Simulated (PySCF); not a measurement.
Gas-phase reaction: 3 SiH + 2 Si(CH3)4 = 4 (CH3)2Si + SiH3

Computed with PySCF and rigid-rotor harmonic-oscillator thermochemistry at 1 bar. † marks an energy on the PBE0/def2-TZVP geometry and frequencies; other levels use their own. CCSD(T) freezes the core. 6-31G* has spherical d functions here. Open shells (unrestricted): SiH (multiplicity 2, electronic degeneracy 4), SiH3 (multiplicity 2); the rest are closed-shell singlets. Spin-orbit splitting is ignored; it lowers the true energy and changes the entropy of SiH. B3LYP is the form with VWN-RPA correlation. No R ln 2 is added for the mirror-image form of (CH3)2Si. (CH3)2Si: computed as isolated molecules; such fragments, hydroxides, amides, oligomers or adducts are transient or little studied in the gas. CCSD(T) isn't extrapolated to the basis-set limit. The harmonic model lacks anharmonicity and excited electronic states, which grow with temperature; levels with a mode under 35 cm⁻¹ are left out. Internal rotation in Si(CH3)4, (CH3)2Si is treated as a harmonic vibration of one conformer, which makes the entropy rough.

ΔH° and ΔS° at 298 K: B3LYP/6-31G* 86 kJ, 106 J/K; B3LYP/def2-TZVP† 78 kJ, 97 J/K; CCSD(T)/def2-SVP† 114 kJ, 97 J/K; HF/6-31G* 196 kJ, 125 J/K.

With the heat capacities included, give log10 K (1 bar) at 600, 1200, 1400, 1600, 2500 K from B3LYP/6-31G*, B3LYP/def2-TZVP†, CCSD(T)/def2-SVP†, HF/6-31G*.


```json
[
 {"T (K)": "600", "B3LYP/6-31G*": "-2.1", "B3LYP/def2-TZVP†": "-1.8", "CCSD(T)/def2-SVP†": "-5.0", "HF/6-31G*": "-10.6"},
 {"T (K)": "1200", "B3LYP/6-31G*": "1.5", "B3LYP/def2-TZVP†": "1.4", "CCSD(T)/def2-SVP†": "-0.2", "HF/6-31G*": "-2.4"},
 {"T (K)": "1400", "B3LYP/6-31G*": "1.9", "B3LYP/def2-TZVP†": "1.8", "CCSD(T)/def2-SVP†": "0.5", "HF/6-31G*": "-1.2"},
 {"T (K)": "1600", "B3LYP/6-31G*": "2.3", "B3LYP/def2-TZVP†": "2.1", "CCSD(T)/def2-SVP†": "0.9", "HF/6-31G*": "-0.4"},
 {"T (K)": "2500", "B3LYP/6-31G*": "3.1", "B3LYP/def2-TZVP†": "2.8", "CCSD(T)/def2-SVP†": "2.1", "HF/6-31G*": "1.7"}
]
```
